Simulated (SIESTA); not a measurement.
SIESTA 5.4.2, DFT, PBE, numerical atomic orbitals DZP, PseudoDojo PBE standard norm-conserving (rewritten from UPF to PSML): Li2Ga7 (from the phase in space group 8, mp-1222769) (Li4Ga14), 18 atoms. Basis and mesh were picked for this test and aren't claimed converged.

```
Quantity                                                            Value
--------------------------------  ---------------------------------------
cell                              7.37, 7.37, 7.36 Å; 110.6, 110.6, 69.2°
task                                                                  scf
k mesh                                                              4×4×4
PAO.BasisSize                                                         DZP
PAO.EnergyShift                                                   0.01 Ry
MeshCutoff                                                         300 Ry
ElectronicTemperature                                              1000 K
MaxSCFIterations                                                      200
SCF.DM.Tolerance                                                   0.0001
PAO.Polarization.NonPerturbative                                     true
Diag.ParallelOverK                                                   true
SolutionMethod                                           diagon (default)
Diag.Algorithm                               Divide-and-Conquer (default)
SCF.H.Tolerance                                        0.001 eV (default)
k-points                                                               44
basis orbitals                                                        276
electrons                                                             194
real-space mesh                                                  72×72×72
```

One run each.

All on 2 ranks. Base settings, kept where nothing else is said: SCF.Mixer.Method = Pulay, SCF.Mixer.Weight = 0.1, SCF.Mixer.History = 6, SCF.Mixer.Variant = stable (default), SCF.Mix = Hamiltonian (default), SCF.Mixer.Restart = 0 (default). The settings tried:…
- SCF.Mix = density
- SCF.Mixer.Weight = 0.02
- SCF.Mixer.History = 10
- SCF.Mixer.Weight = 0.35
- SCF.Mixer.History = 20
- SCF.Mixer.Restart = 15
- the base settings
- SCF.Mixer.Weight = 0.5
- SCF.Mixer.Method = Broyden, SCF.Mixer.Variant = not set
- SCF.Mixer.Weight = 0.8
- SCF.Mixer.Variant = original+SVD
- SCF.Mixer.Weight = 0.15

Which settings need the fewest SCF iterations, which the most, and do any fail to converge?

Fewest SCF iterations, with those close behind: SCF.Mixer.Weight = 0.5 (9); SCF.Mixer.Weight = 0.35 (10); SCF.Mixer.Weight = 0.8 (10). Most among those that reach the base run's result: SCF.Mixer.Weight = 0.02 (18); SCF.Mix = density (17); SCF.Mixer.Method = Broyden, SCF.Mixer.Variant = not set (15). All converged.

```json
[
 {"setting": "SCF.Mixer.Weight = 0.5", "SCF iterations": "9", "end": "converged"},
 {"setting": "SCF.Mixer.Weight = 0.35", "SCF iterations": "10", "end": "converged"},
 {"setting": "SCF.Mixer.Weight = 0.8", "SCF iterations": "10", "end": "converged"},
 {"setting": "SCF.Mixer.History = 10", "SCF iterations": "13", "end": "converged"},
 {"setting": "SCF.Mixer.History = 20", "SCF iterations": "13", "end": "converged"},
 {"setting": "SCF.Mixer.Weight = 0.15", "SCF iterations": "13", "end": "converged"},
 {"setting": "the base settings", "SCF iterations": "14", "end": "converged"},
 {"setting": "SCF.Mixer.Variant = original+SVD", "SCF iterations": "14", "end": "converged"},
 {"setting": "SCF.Mixer.Restart = 15", "SCF iterations": "14", "end": "converged"},
 {"setting": "SCF.Mixer.Method = Broyden, SCF.Mixer.Variant = not set", "SCF iterations": "15", "end": "converged"},
 {"setting": "SCF.Mix = density", "SCF iterations": "17", "end": "converged"},
 {"setting": "SCF.Mixer.Weight = 0.02", "SCF iterations": "18", "end": "converged"}
]
```

2 planned settings were not run, for want of time.
